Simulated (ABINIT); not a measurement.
A self-consistent single point of CdSe (P6_3mc, 8 atoms in the cell) with ABINIT.

Method of the run: PBE, PAW (JTH v2.0 PBE PAW) (plane waves; ABINIT).

The change in words: lattice scaled by 0.98. Reference geometry:
```
CdSe
1.0
    4.36315     0.00000     0.00000
   -2.18157     3.77860     0.00000
    0.00000     0.00000    14.28382
Cd Se
4 4
Direct
  0.00000   0.00000   0.00000
  0.00000   0.00000   0.50000
  0.66667   0.33333   0.75018
  0.33333   0.66667   0.25018
  0.00000   0.00000   0.81216
  0.00000   0.00000   0.31216
  0.66667   0.33333   0.56329
  0.33333   0.66667   0.06329
```

Reference input (self-consistent single point, DFT, PBE, plane waves, PAW (JTH v2.0 PBE PAW)): pseudos = [Cd.GGA_PBE-JTH.xml, Se.GGA_PBE-JTH.xml]; ecut = 544 eV; pawecutdg = 1088 eV; pawxcdev = 0; ixc = 11; occopt = 7; tsmear = 0.136 eV; ngkpt = 4 4 1; nshiftk = 1; shiftk = 0 0 0; potentials = JTH v2.0 PBE PAW; nband = 46. This run's input differs from it in these lines:

```diff
@@ -5,5 +5,5 @@
 rprim
-         8.2451506802    0.0000000700    0.0000000000
-        -4.1225754007    7.1405099121    0.0000000000
-         0.0000000000    0.0000000000   26.9925097032
+         8.0802474819    0.0000005488    0.0000000000
+        -4.0401242162    6.9976993138    0.0000000000
+         0.0000000000    0.0000000000   26.4526603028
 natom 8
```

Output (repeated stretches shortened):

```
--- !BeginCycle
solver: {iscf: 17, nstep: 50, nline: 4, wfoptalg: 10, }
tolerances: {tolvrs: 1.00E-11, }
...

     iter   Etot(hartree)      deltaE(h)  residm     nres2
 ETOT  1  -228.34435950751    -2.283E+02 1.478E-01 1.068E+01
 ETOT  2  -228.69414198888    -3.498E-01 6.722E-03 1.939E+00
 ETOT  3  -228.68975256023     4.389E-03 5.258E-03 3.693E-01
 ETOT  4  -228.69217339133    -2.421E-03 1.891E-03 1.096E-01
 ETOT  5  -228.69375261181    -1.579E-03 2.075E-02 5.039E-03
   [... 25 lines left out ...]
 ETOT 31  -228.69415367276    -2.274E-13 2.593E-09 5.397E-10
 ETOT 32  -228.69415367276     6.537E-13 4.025E-10 1.413E-10
 ETOT 33  -228.69415367275     7.873E-12 1.334E-09 1.126E-11
 ETOT 34  -228.69415367276    -9.123E-12 2.028E-10 2.987E-12
 At SCF step   34       nres2   =  2.99E-12 < tolvrs=  1.00E-11 =>converged.

 Cartesian components of stress tensor (hartree/bohr^3)
  sigma(1 1)= -1.34674179E-04  sigma(3 2)=  0.00000000E+00
  sigma(2 2)= -1.34674179E-04  sigma(3 1)=  0.00000000E+00
  sigma(3 3)= -1.21215297E-04  sigma(2 1)= -2.54815716E-14

 ----iterations are completed or convergence reached----

 reduced coordinates (array xred) for    8 atoms
       0.000000000000      0.000000000000      0.000000000000
       0.000000000000      0.000000000000      0.500000000000
       0.666666666667      0.333333333333      0.750180000000
       0.333333333333      0.666666666667      0.250180000000
       0.000000000000      0.000000000000      0.812160000000
       0.000000000000      0.000000000000      0.312160000000
   [... lines left out ...]
 Fermi (or HOMO) energy (hartree) =   0.07275   Average Vxc (hartree)=  -0.32424
 Fermi (or HOMO) energy (eV) =   1.97953   Average Vxc (eV)=  -8.82297
   [... lines left out ...]
'-kT*entropy'       : -1.86477149966293E-06
total_energy        : -2.28694153701037E+02
total_energy_eV     : -6.22308440289676E+03
...

-Cartesian components of stress tensor (GPa)         [Pressure=  3.8303E+00 GPa]
- sigma(1 1)= -3.96225048E+00  sigma(3 2)=  0.00000000E+00
- sigma(2 2)= -3.96225048E+00  sigma(3 1)=  0.00000000E+00
- sigma(3 3)= -3.56627658E+00  sigma(2 1)= -7.49693593E-10

 Calculation completed.
```

The run converged in 34 iterations. Against the reference run the free energy goes up by 23.4 meV/atom, the pressure goes from 0.52 to 3.83 GPa, the largest force goes from 0.091 to 0.110 eV/Å and the gap on the mesh goes from 0.517 to 0.646 eV.

The starting cell was generated: these elements placed on a structure prototype, without a prior relaxation; it need not be a known phase or ordering of this composition. For this run, on top of that: lattice scaled by 0.98. With a pressure of about 4 GPa the cell is away from its equilibrium volume at this level.

Cost on one core of a shared machine: roughly 2 min.
